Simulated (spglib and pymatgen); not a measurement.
**KAu5 in P6/mmm**

```cif
data_Au5K
_chemical_formula_sum 'K1 Au5'
_space_group_name_H-M_alt 'P6/mmm'
_space_group_IT_number 191
_space_group_name_Hall '-P 6 2'
_cell_length_a 5.73399
_cell_length_b 5.73399
_cell_length_c 4.52097
_cell_angle_alpha 90.000
_cell_angle_beta 90.000
_cell_angle_gamma 120.000
loop_
_atom_site_label
_atom_site_type_symbol
_atom_site_symmetry_multiplicity
_atom_site_Wyckoff_symbol
_atom_site_fract_x
_atom_site_fract_y
_atom_site_fract_z
_atom_site_occupancy
K1 K 1 a 0.00000 0.00000 0.00000 1
Au1 Au 2 c 0.33333 0.66667 0.00000 1
Au2 Au 3 g 0.50000 0.50000 0.50000 1
```

**Question.** Do the factor-group analysis of the Γ-point phonons.

**Answer.** Point group 6/mmm, 6 atoms in the primitive cell, 18 modes. Γ = B1g + E2g + 3A2u + B1u + B2u + 4E1u + E2u. Acoustic: A2u + E1u. IR active: 2A2u + 3E1u. Raman active: E2g. Silent: B1g + B1u + B2u + E2u. (Labels as in phonopy's character tables, standard setting.)

Coordinates from mp-1298 of the Materials Project (computed, not measured). (spglib and pymatgen; tolerance 0.01 Å.)
